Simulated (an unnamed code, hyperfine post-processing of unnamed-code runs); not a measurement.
# Fermi-contact shifts in Li3CrPCO7, part 2 of 2

How far does Cr shift the 7Li, 31P and 13C resonances of Li3CrPCO7 at 298 K?

DFT, PBEsol+U, plane-wave PAW, default files, collinear spin, scalar-relativistic.

So far. Step 2 (Saturated spin state): Spin density in the ac plane at fractional y = 0.263, with atoms of P and O and Li within 0.2 Å of it.

**3. Reversing single moments**

Above the ordering point the moments are not free: their couplings set the Weiss constant, which scales every shift. Reversing one ion measures these couplings, and shows at once how much of each shift that ion sends.

Input file input.yaml:

```yaml
crystal:
  lattice:
    - [4.9732031377, 0.0, 0.0]
    - [0.0002852614, 6.5311880322, 0.0]
    - [0.715622157, 0.0018163814, 8.5492868656]
  atoms:
    - { symbol: Cr, position: [0.2680547541, 0.9907217202, 0.2605218088], spin: -3.1 }
    - { symbol: Cr, position: [0.7321024707, 0.4905882982, 0.7394893063], spin: 3.1 }
    - { symbol: P, position: [0.2488839993, 0.7928683435, 0.6073446578] }
    - { symbol: P, position: [0.7512155154, 0.2929125785, 0.3926768126] }
    - { symbol: O, position: [0.5630584074, 0.7859100779, 0.6007171705] }
    - { symbol: O, position: [0.4370370885, 0.2859993636, 0.3993397676] }
    - { symbol: O, position: [0.8314592549, 0.2845947184, 0.5656725518] }
    - { symbol: O, position: [0.1687030382, 0.7846577039, 0.4343375164] }
    - { symbol: O, position: [0.1305672489, 0.98378946, 0.6881314444] }
    - { symbol: O, position: [0.869546823, 0.4838733824, 0.3118828964] }
    - { symbol: O, position: [0.1327152318, 0.5979353863, 0.6957818103] }
    - { symbol: O, position: [0.8673231788, 0.0979978049, 0.3042231884] }
    - { symbol: O, position: [0.4924799747, 0.2472667494, 0.816503831] }
    - { symbol: O, position: [0.5072947655, 0.7472622558, 0.1833906413] }
    - { symbol: O, position: [0.5655700051, 0.6265973373, 0.9411027632] }
    - { symbol: O, position: [0.4344298299, 0.1268277316, 0.0589087388] }
    - { symbol: O, position: [0.1008711099, 0.3037096153, 0.9613817468] }
    - { symbol: O, position: [0.8988770746, 0.8038223059, 0.038504287] }
    - { symbol: C, position: [0.3374392085, 0.2277743769, 0.9460932132] }
    - { symbol: C, position: [0.6624048682, 0.7277434085, 0.0538361126] }
    - { symbol: Li, position: [0.2235223902, 0.2625967403, 0.6183117671] }
    - { symbol: Li, position: [0.7765627667, 0.7627183414, 0.3816258385] }
    - { symbol: Li, position: [0.74326191, 1.0285590652, 0.6904845417] }
    - { symbol: Li, position: [0.2567247548, 0.5286322779, 0.3096645628] }
    - { symbol: Li, position: [0.1685762954, 0.6173245123, 0.927725975] }
    - { symbol: Li, position: [0.8313160355, 0.1173124444, 0.0723460499] }
magnetization:
  spin_polarized: true
kpoints:
  mp_grid: { grid: [5, 4, 3] }
scf:
  lower_state_search: "off"
  occupations: { method: fermi_dirac, width: 0.02 }
hamiltonian:
  xc: pbesol
  hubbard: [{ species: Cr, l: d, u_eff: 3.7 }]
output:
  efg:
    contact_densities: true
    quadrupole_moments_barn: { Cr: -0.15, O: -0.02558, Li: -0.0401 }
  forces: false
```

Launch:

```sh
dft run input.yaml --threads 4 --pin off --max-ram 16384MiB --backend cpu --events-out ev --progress --plain --runs-dir out
```

Output:

```text
[a pick of lines, long numbers rounded; other set-up, energy and force rows are left out]
[...]
atom   1  Cr V_zz =    -4.114588   η = 0.8296   by run symmetry: allowed   C_q = +14.9235 MHz
[...]
atom   2  Cr V_zz =    -4.123800   η = 0.8285   by run symmetry: allowed   C_q = +14.9570 MHz
[...]
atom   3  P  V_zz =    -2.164938   η = 0.3539   by run symmetry: allowed
[...]
atom   4  P  V_zz =    -2.164224   η = 0.3518   by run symmetry: allowed
[...]
atom   5  O  V_zz =    +8.104326   η = 0.2267   by run symmetry: allowed   C_q = -5.0127 MHz
[...]
atom   6  O  V_zz =    +8.105891   η = 0.2271   by run symmetry: allowed   C_q = -5.0137 MHz
[...]
atom   7  O  V_zz =    +8.962360   η = 0.3806   by run symmetry: allowed   C_q = -5.5434 MHz
[...]
atom   8  O  V_zz =    +8.959965   η = 0.3812   by run symmetry: allowed   C_q = -5.5419 MHz
[...]
atom  16  O  V_zz =   +11.669126   η = 0.6251   by run symmetry: allowed   C_q = -7.2176 MHz
[...]
atom  17  O  V_zz =   -12.162708   η = 0.8124   by run symmetry: allowed   C_q = +7.5229 MHz
[...]
atom  18  O  V_zz =   -12.158716   η = 0.8127   by run symmetry: allowed   C_q = +7.5204 MHz
[...]
atom  19  C  V_zz =    +2.530978   η = 0.2517   by run symmetry: allowed
[...]
atom  20  C  V_zz =    +2.530623   η = 0.2518   by run symmetry: allowed
[...]
atom  21  Li V_zz =    -0.115038   η = 0.7933   by run symmetry: allowed   C_q = +0.1115 MHz
[...]
atom  22  Li V_zz =    -0.114945   η = 0.7889   by run symmetry: allowed   C_q = +0.1115 MHz
[...]
atom  23  Li V_zz =    +0.172651   η = 0.3629   by run symmetry: allowed   C_q = -0.1674 MHz
[...]
atom  24  Li V_zz =    +0.172831   η = 0.3637   by run symmetry: allowed   C_q = -0.1676 MHz
[...]
atom  25  Li V_zz =    -0.107916   η = 0.7638   by run symmetry: allowed   C_q = +0.1046 MHz
[...]
atom  26  Li V_zz =    -0.107347   η = 0.7680   by run symmetry: allowed   C_q = +0.1041 MHz
[...]
Occupation matrices written to <dir>
```

The job ended after 86 s (4 threads of Arm Neoverse V1, shared host; peak memory 2 GiB).

The parallel state has -17755.3785 eV at zero smearing. Each flip reverses one ion with all its periodic images. It gives an energy and, by half the change of the contact field, the share of that set of ions in each shift at 298 K (ppm; atoms of one site can get unlike shares):

| atom reversed | energy (eV) | change (meV) | Li(1) | Li(2) | Li(3) | P | C | O(1) | O(2) |
| --- | --- | --- | --- | --- | --- | --- | --- | --- | --- |
| Cr1 | -17755.3760 | 2.5 | -2.2 / 72 | 6.7 / 59 | 5.7 / 55 | 3680 / 5260 | 1090 / 1900 | 386 / 10100 | -5230 / 420 |
| Cr2 | -17755.3760 | 2.5 | -2.0 / 72 | 6.7 / 59 | 5.8 / 56 | 3680 / 5270 | 1090 / 1900 | 387 / 10100 | -5230 / 422 |

In mean-field theory Θ = ΔE (S + 1) / (6 S k_B), as a plain mean over the flips, not weighted by how often each ion occurs: Θ = 7 K. Couplings between an ion and its own images are missing, and in this cell images lie no farther than 1.2 times the shortest distance between magnetic ions, so couplings that may matter are lost and this Θ is not relied on. Θ = 0 is used for the shifts.

**4. Cost against result**

Spin transfer to the ligands hangs on how far the functional delocalises the open shell, so other levels show how much the fields depend on it.

Contact fields (T) with all moments parallel; times on 4 threads of Arm Neoverse V1, shared host. Each level takes the cutoff that its files ask for.

```
              level  moment (μB)     time    Li(1)    Li(2)    Li(3)     P      C  O(1)
PBEsol +U Cr 3.7 eV         8.00    2 min   0.0155   0.0145   0.0136  1.98  0.663  2.34
   LDA +U Cr 2.5 eV         8.00  1.8 min  0.00904   0.0173  0.00925  2.07  0.657  2.51
  r2SCAN +U Cr 2 eV         8.00    3 min  -0.0105  0.00529  -0.0135  2.12  0.844  3.05
```

**5. Scaling to the paramagnet**

The shift is δ = B · g μB (S + 1) / (3 k_B (T − Θ)) with g = 2; at 298 K and Θ = 0 K one tesla gives 4508 ppm. The anisotropy is a sum over point dipoles on the Cr ions, scaled alike; on atoms bound to Cr, spin in their own p shell adds an anisotropy that this leaves out.

```csv
site,nucleus,δ_iso (ppm),reduced anisotropy (ppm),asymmetry
Li(1),7Li,70,-1190,0.32
Li(2),7Li,66,1360,0.22
Li(3),7Li,62,-1150,0.69
P,31P,8950,-879,0.94
C,13C,2990,1580,0.40
O(1),17O,10500,2370,0.10
O(2),17O,-4810,4170,0.10
O(3),17O,618,-331,1.00
O(4),17O,2170,3870,0.13
O(5),17O,-4530,3630,0.06
O(6),17O,-3930,4050,0.05
O(7),17O,6200,1350,0.62
```

The reduced anisotropy is δ_zz − δ_iso, with zz the principal value farthest from δ_iso. The Weiss constant adds its own doubt: exchange couplings from semilocal functionals with a U can miss even their sign, and a Θ lower by 100 K would lower every shift by 25 %.

7Li MAS at 4.7 T (77.8 MHz), 62.5 kHz, 298 K; contact and dipolar shift alone, no orbital or quadrupolar part; lines under 1.5 % of the strongest are left out. Lines of the NMR spectrum (strongest = 100):

| position (ppm) | label | intensity |
| --- | --- | --- |
| -1545.7 | Li(3) -2 | 3.9 |
| -1541.6 | Li(2) -2 | 1.9 |
| -1537.5 | Li(1) -2 | 4.5 |
| -742.1 | Li(3) -1 | 16 |
| -738.0 | Li(2) -1 | 25 |
| -733.9 | Li(1) -1 | 14 |
| 61.5 | Li(3) centre | 98 |
| 65.5 | Li(2) centre | 91 |
| 69.7 | Li(1) centre | 100 |
| 865.1 | Li(3) +1 | 19 |
| 869.1 | Li(2) +1 | 15 |
| 873.3 | Li(1) +1 | 20 |
| 1668.7 | Li(3) +2 | 2.4 |
| 1672.7 | Li(2) +2 | 6.1 |
| 1676.9 | Li(1) +2 | 1.6 |

31P MAS at 4.7 T (81.1 MHz), 62.5 kHz, 298 K; contact and dipolar shift alone, no orbital or quadrupolar part; lines under 1.5 % of the strongest are left out. NMR lines, with heights relative to the strongest:

| position (ppm) | label | intensity |
| --- | --- | --- |
| 7405.0 | P -2 | 2.1 |
| 8175.8 | P -1 | 12 |
| 8946.6 | P centre | 100 |
| 9717.4 | P +1 | 12 |
| 10488.3 | P +2 | 1.9 |

**6. Summary of results**

* spin of Cr: 2.00
* Weiss constant, mean field (rough, not used): 7 K
* 7Li contact shift at 298 K, Θ = 0 K: 70, 66, 62 ppm
* 31P contact shift at 298 K, Θ = 0 K: 8950 ppm
* 13C contact shift at 298 K, Θ = 0 K: 2990 ppm
* 17O contact shift at 298 K, Θ = 0 K: 10500, -4810, 618, 2170, -4530, -3930, 6200 ppm

What this shows: At 298 K the Cr moments shift 7Li on Li(1) by 70 ppm, 7Li on Li(2) by 66 ppm, 7Li on Li(3) by 62 ppm, 31P on P by 8950 ppm, 13C on C by 2990 ppm and 17O on O(1) by 10500 ppm, scaled with a pure Curie law. No measured Weiss constant is at hand, and the one from single flips is too rough to scale with, so the shifts are given for a pure Curie law; each 30 K of Θ would move them by about 10 %. Over the levels shown that keep the moment, the field at Li(1) runs from -0.0105 T (r2SCAN +U Cr 2 eV) to 0.0155 T (PBEsol +U Cr 3.7 eV); among the sites in the table it changes sign at Li(1) and Li(3). On Li(1) and Li(3) the levels differ even in sign, so neither size nor sign of that shift is settled. 1 further run of this session (trial settings, or flips that did not finish) is not shown. All this holds only well above the ordering temperature and the strongest exchange, neither of which is computed. The orbital (chemical) shift and the pseudocontact shift from g anisotropy are not included. For anions bound to the magnetic ion the point-dipole anisotropy lacks the spin in their own p orbitals, and their lines are broad and relax fast. On O(3), O(4) and O(6) total and valence fields differ by over a quarter of the total (by up to 0.35 times the total); that core part hangs on the functional and on the program's treatment of the cores, and where it exceeds the total neither size nor sign of the shift is settled. The dipole sum is for a spherical crystallite; bulk susceptibility, which broadens real lines, and quadrupolar couplings are left out.

[Logs are printed without paths, hosts, clocks, repeated set-up lines and the standing remarks that a program may print on its own settings, such as how far it seeks lower states.]

[Hosts, paths, dates, database ids (printed as entryN), source tags and the programs' standing remarks are cut or masked in the printed files.]
